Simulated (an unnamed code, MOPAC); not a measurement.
Isomers of C2H2: 1 is C#C, 2 is C=[C]; one conformer of each (the lowest of an xTB search), B3LYP-D3(BJ)/def2-TZVP minima.
Isomer 1 (charge 0, multiplicity 1):
```xyz
4

C      0.58604     0.06583    -0.10134
C     -0.58604    -0.06588     0.10135
H      1.62680     0.18270    -0.28120
H     -1.62681    -0.18265     0.28119
```
Isomer 2 (charge 0, multiplicity 1):
```xyz
4

C      1.242    -0.067    -0.032
C     -0.047     0.003     0.001
H     -0.648    -0.903     0.014
H     -0.546     0.968     0.017
```

No zero-point or thermal terms.

Cores are frozen in the correlated methods. The state that PM3 reach isn't checked.

Programs: unnamed code (Gaussian basis) for Hartree–Fock, density functionals and correlated methods; MOPAC for PM3 (differences of heats of formation).

One of these levels gives 1.811 eV for the electronic energy of isomer 2 less that of isomer 1. Which one is it?
A) B2PLYP/def2-TZVPP
B) HF/cc-pVTZ
C) PM3
D) wB97M-V/def2-TZVPP

D, wB97M-V/def2-TZVPP. The others give 2.514 (PM3), 1.523 (HF/cc-pVTZ), 1.993 (B2PLYP/def2-TZVPP)

The unnamed code is a quantum-chemistry and plane-wave program.
